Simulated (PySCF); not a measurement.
Ga(H)(Me)(vinyl) (C3H7Ga), SMILES C=[CH][GaH][CH3]. Atoms are numbered in the order given.

```xyz
11

Ga    -0.3044    -0.3372     0.0000
H     -1.8708    -0.1995     0.0000
C      0.5594    -2.0999     0.0000
H      0.2408    -2.6794     0.8828
H      0.2408    -2.6794    -0.8828
H      1.6583    -2.0429     0.0000
C      0.6933     1.3422     0.0000
C      0.0532     2.5262     0.0000
H      1.7934     1.3657     0.0000
H      0.5823     3.4898     0.0000
H     -1.0435     2.5876     0.0000
```
Charge 0, spin multiplicity 1.

Coordinates come from a r2SCAN-D4/def2-SVP optimisation. The structure was generated by enumeration; whether it is a known compound was not checked. The values are those of a single conformer.

Two levels are set side by side: PBE/pcSseg-1 (PySCF) and B3LYP/pcSseg-1 (PySCF). GIAO shifts against TMS (¹H), TMS (¹³C) at the same level; non-relativistic, no solvent, atoms listed together averaged. Differences are taken from unrounded values.

```json
[
 {"quantity": "δ(¹H) of H2 (ppm)", "B3LYP": "6.13"},
 {"quantity": "δ(¹³C) of C3 (ppm)", "B3LYP": "1.0"},
 {"quantity": "δ(¹³C) of C7 (ppm)", "B3LYP": "161.6"},
 {"quantity": "δ(¹³C) of C8 (ppm)", "B3LYP": "155.2"},
 {"quantity": "δ(¹H) of H9 (ppm)", "B3LYP": "7.35"}
]
```

What does PBE give, and how far is it from B3LYP? (Estimate from the structure and the level; the computed values follow.)


| quantity | PBE | PBE minus B3LYP |
|---|---|---|
| δ(¹H) of H2 (ppm) | 6.40 | 0.27 |
| δ(¹³C) of C3 (ppm) | 2.2 | 1.2 |
| δ(¹³C) of C7 (ppm) | 160.0 | -1.6 |
| δ(¹³C) of C8 (ppm) | 153.6 | -1.6 |
| δ(¹H) of H9 (ppm) | 7.51 | 0.15 |

Rough cost on one machine, each run with all the roots and properties that it gave: B3LYP against PBE within a factor of 2.
